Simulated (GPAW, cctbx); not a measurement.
## Sr2Ir: the scripts behind a bonding study

Short scripts, each with its output. The structure was built from the fluorite structure type, with a starting volume within about 10 % of a database entry's, and then relaxed; it need not be the stable form.

## 1. Relax the structure

```text
cell
1.0
     0.000000000    3.772645748    3.772645748
     3.772645748    0.000000000    3.772645748
     3.772645748    3.772645748    0.000000000
Ir Sr
1 2
Direct
0.000000000 0.000000000 0.000000000
0.250000000 0.250000000 0.250000000
0.750000000 0.750000000 0.750000000
```

```python
from ase.constraints import FixSymmetry
from ase.filters import FrechetCellFilter
from ase.io import read, write
from ase.optimize import BFGS
from ase.parallel import parprint
from gpaw import GPAW, PW, FermiDirac

atoms = read("start.vasp")
atoms.set_constraint(FixSymmetry(atoms))
atoms.calc = GPAW(mode=PW(570), xc="PBE", kpts={"size": (4, 4, 4), "gamma": True},
                 occupations=FermiDirac(0.1), maxiter=120, symmetry={"tolerance": 1e-5}, txt="relax.txt")
BFGS(FrechetCellFilter(atoms), maxstep=0.15).run(fmax=0.03, steps=40)
parprint("cell  %.4f %.4f %.4f  %.2f %.2f %.2f" % tuple(atoms.cell.cellpar()))
parprint("volume %.3f A^3, largest force %.3f eV/A, largest stress %.2f GPa" % (atoms.get_volume(), abs(atoms.get_forces()).max(), 160.218 * abs(atoms.get_stress()).max()))
atoms.set_constraint()
write("relaxed.vasp", atoms, direct=True)
```

```console
$ OMP_NUM_THREADS=1 gpaw python run.py > gpaw.log
```

```text
      Step        Energy          fmax
BFGS:    0      -12.828297        0.731379
BFGS:    1      -12.849798        0.668049
BFGS:    2      -12.945214        0.092724
BFGS:    3      -12.947468        0.009937
cell  5.1480 5.1480 5.1480  60.00 60.00 60.00
volume 96.471 A^3, largest force 0.000 eV/A, largest stress 0.05 GPa
```

Time: 1.7 min on 1 core of Intel(R) Xeon(R) Processor @ 2.80GHz (Skylake/Cascade Lake) (shared host), peak memory 0.22 GiB.

## 2. Build the all-electron density and subtract free atoms

```text
cell
1.0
     0.000000000    3.640179420    3.640179420
     3.640179420    0.000000000    3.640179420
     3.640179420    3.640179420    0.000000000
Ir Sr
1 2
Direct
0.000000000 0.000000000 0.000000000
0.250000000 0.250000000 0.250000000
0.750000000 0.750000000 0.750000000
```

```python
import numpy as np
from ase.io import read
from ase.units import Bohr
from gpaw import GPAW, PW, FermiDirac
from gpaw.calculator import GPAW as OldGPAW
from gpaw.mpi import serial_comm, world
from scipy.special import erfc
from scipy.spatial import cKDTree

atoms = read("cell.vasp")
atoms.calc = GPAW(mode=PW(450), xc="PBE", kpts={"size": (6, 6, 6), "gamma": True},
                 occupations=FermiDirac(0.1), maxiter=120, symmetry={"tolerance": 1e-5}, txt="scf.txt")
atoms.get_potential_energy()
rho = atoms.calc.get_all_electron_density(gridrefinement=2)
moments = atoms.get_magnetic_moments() if atoms.calc.get_number_of_spins() == 2 else np.zeros(len(atoms))
total = atoms.get_magnetic_moment() if moments.any() else 0.0
if world.rank == 0:
    free = OldGPAW(mode=PW(450), xc="PBE", txt=None, communicator=serial_comm)
    neutral = atoms.copy()
    neutral.set_initial_magnetic_moments(None)
    free.initialize(neutral)
    free.set_positions(neutral)
    drho = rho - free.get_all_electron_density(gridrefinement=2)
    # GPAW starts from confined atoms: exchange their smooth part for that of the datasets' free atoms
    h = np.stack(np.meshgrid(*[np.fft.fftfreq(n, 1 / n) for n in drho.shape], indexing="ij"), -1)
    gabs = np.linalg.norm(h @ atoms.cell.reciprocal(), axis=-1)
    tails = np.fft.fftn(free.get_pseudo_density(gridrefinement=2))
    g, form, v0 = np.linspace(0, gabs.max(), 1500), {}, 0
    for e in set(atoms.symbols):
        idx = atoms.symbols.search(e)
        d = free.setups[idx[0]].data
        r, w = d.rgd.r_g * Bohr, d.rgd.r_g**2 * d.rgd.dr_g
        j0 = np.sinc(2 * g[:, None] * r)
        smooth = sum(f * p**2 for f, p in zip(d.f_j, d.phit_jg)) + np.sqrt(4 * np.pi) * d.nct_g
        full = sum(f * p**2 for f, p in zip(d.f_j, d.phi_jg)) + np.sqrt(4 * np.pi) * d.nc_g
        phase = sum(np.exp(-2j * np.pi * h @ s) for s in atoms.get_scaled_positions()[idx])
        tails -= np.interp(gabs, g, j0 @ (smooth * w)) * phase * drho.size / atoms.get_volume()
        form[e] = j0 @ (full * w)
        v0 += 2 * np.pi / 3 * 14.3996 * (full * w * r**2).sum() * len(idx)  # V A^3
    tails *= 0.5 * erfc((gabs - 1.8) / 0.25)  # the tails differ at long wavelengths alone
    drho += np.fft.ifftn(tails).real  # crystal minus superposed spherical free atoms
    np.save("drho.npy", drho)
    dv = atoms.get_volume() / drho.size
    print("grid", drho.shape, " electrons %.3f" % (rho.sum() * dv), " moved by bonding %.3f e" % (abs(drho).sum() * dv / 2))
    pts = np.indices(drho.shape).reshape(3, -1).T / drho.shape @ atoms.cell
    shifts = (np.indices((3, 3, 3)).reshape(3, -1).T - 1) @ atoms.cell
    images = (atoms.positions[None] + shifts[:, None]).reshape(-1, 3)
    dist, idx = cKDTree(images).query(pts, k=4)
    out = drho.ravel()[dist[:, 0] > 0.5]
    print("deformation density beyond 0.5 A of the nuclei: max %.3f, min %.3f e/A^3" % (out.max(), out.min()))
    tie = dist < dist[:, :1] + 1e-4
    q = -np.bincount((idx % len(atoms))[tie], (drho.ravel()[:, None] / tie.sum(1, keepdims=True) * tie)[tie], len(atoms)) * dv
    print("atom        x       y       z   Voronoi charge  moment")
    for a, s, c, m in zip(atoms, atoms.get_scaled_positions(), q, moments):
        print("%-2s%-3d %7.4f %7.4f %7.4f %10.3f %10.2f" % (a.symbol, a.index + 1, *s, c, m))
    np.savez("free.npz", g=g, **form)
    print("mean inner potential of superposed free atoms %.3f V" % (v0 / atoms.get_volume()))
    print("total magnetic moment %.3f muB" % total)
```

```console
$ OMP_NUM_THREADS=1 gpaw python run.py > gpaw.log
```

```text
grid (54, 54, 54)  electrons 153.000  moved by bonding 0.720 e
deformation density beyond 0.5 A of the nuclei: max 0.118, min -0.099 e/A^3
atom        x       y       z   Voronoi charge  moment
Ir1    0.0000  0.0000  0.0000     -0.511       0.00
Sr2    0.2500  0.2500  0.2500      0.255       0.00
Sr3    0.7500  0.7500  0.7500      0.255       0.00
mean inner potential of superposed free atoms 17.897 V
total magnetic moment 0.000 muB
```

Time: 38 s.

## 3. Fourier-transform the difference

```python
from cctbx import adptbx, crystal, miller, xray
from cctbx.eltbx import tiny_pse
import numpy as np

cs = crystal.symmetry(unit_cell=(7.2804, 7.2804, 7.2804, 90, 90, 90), space_group_symbol='Hall: -F 4 2 3')  # Fm-3m
atoms = [  # label, site, U (iso, or U11 U22 U33 U12 U13 U23 in A^2), occupancy
    ("Ir1", (0, 0, 0), 0.0000, 1),
    ("Sr1", (0.25, 0.75, 0.75), 0.0000, 1),
]
xs = xray.structure(crystal_symmetry=cs)
for label, site, u, occ in atoms:
    u = adptbx.u_cif_as_u_star(cs.unit_cell(), u) if isinstance(u, tuple) else u
    xs.add_scatterer(xray.scatterer(label, site=site, u=u, occupancy=occ))
xs.scattering_type_registry(table="wk1995")
drho = np.load("drho.npy")
T = np.array([[-1, 1, 1], [1, -1, 1], [1, 1, -1]])  # conventional axes in terms of the primitive ones
dF = np.fft.ifftn(drho) * 385.88541  # electrons a conventional cell, indexed by primitive hkl
ms = miller.build_set(cs, anomalous_flag=False, d_min=0.9).sort("resolution")
iam = ms.structure_factors_from_scatterers(xs, algorithm="direct").f_calc()
p1 = xs.expand_to_p1()
z = np.array([tiny_pse.table(sc.scattering_type).atomic_number() for sc in p1.scatterers()])
x = np.array(p1.sites_frac())
free = np.load("free.npz")
print("static structure factors of the conventional cell: F in electrons, V (Mott-Bethe) in volts")
print("   h  k  l      d  |F| table  |F| free   |F| DFT   change   |V| free  |V| DFT  change %")
for h, d, table in list(zip(ms.indices(), ms.d_spacings().data(), iam.data()))[:16]:
    df = dF[tuple(np.rint(np.linalg.solve(T, h)).astype(int))]
    phase = np.exp(2j * np.pi * x @ h)
    f = sum(np.interp(1 / d, free["g"], free[sc.scattering_type]) * p for sc, p in zip(p1.scatterers(), phase))
    fz = (z * phase).sum()
    c = 14.3996 * d * d / (np.pi * cs.unit_cell().volume())
    v0, v1 = abs(fz - f) * c, abs(fz - f - df) * c
    print("%4d%3d%3d %7.4f %9.3f %9.3f %9.3f %8.3f %9.3f %8.3f %8s" % (h + (d, abs(table), abs(f), abs(f + df), abs(f + df) - abs(f), v0, v1, "%.1f" % (100 * (v1 / v0 - 1)) if v0 > 0.02 else "-")))
```

```console
$ python run.py
```

```text
static structure factors of the conventional cell: F in electrons, V (Mott-Bethe) in volts
   h  k  l      d  |F| table  |F| free   |F| DFT   change   |V| free  |V| DFT  change %
   1  1  1  4.2033   285.971   285.991   287.693    1.702     4.619    4.262     -7.7
   0  2  0  3.6402    18.600    18.230    18.889    0.658     2.240    2.343      4.6
   0  2  2  2.5740   504.544   504.170   504.491    0.321     8.486    8.461     -0.3
   1  3  1  2.1951   252.211   251.896   251.501   -0.395     3.211    3.234      0.7
   2  2  2  2.1017    22.082    21.874    21.436   -0.438     0.938    0.915     -2.5
   0  4  0  1.8201   453.179   452.876   452.396   -0.480     6.261    6.280      0.3
   1  3  3  1.6702   231.261   231.007   230.850   -0.156     2.551    2.556      0.2
   0  4  2  1.6279    24.271    23.968    23.898   -0.070     0.629    0.626     -0.3
   2  4  2  1.4861   417.503   417.391   417.134   -0.258     5.105    5.112      0.1
   1  5  1  1.4011   215.834   215.654   215.360   -0.294     2.153    2.160      0.3
   3  3  3  1.4011   215.834   215.654   215.851    0.197     2.153    2.149     -0.2
   0  4  4  1.2870   390.723   390.622   390.346   -0.276     4.355    4.361      0.1
   1  5  3  1.2306   203.601   203.460   203.408   -0.051     1.880    1.881      0.0
   2  4  4  1.2134    24.924    24.785    24.908    0.123     0.363    0.366      0.6
   0  6  0  1.2134    24.924    24.785    24.666   -0.119     0.363    0.361     -0.6
   0  6  2  1.1511   369.469   369.283   368.900   -0.382     3.820    3.826      0.2
```

Time: 0.99 s.

[Outputs are excerpts: Python notices, other lines and further rows are left out; steps that failed or that the build refused (PBEsol, TPSS) are not shown.]

[Logs are printed without paths, hosts, clocks, repeated set-up lines and the standing remarks that a program may print on its own settings, such as how far it seeks lower states.]
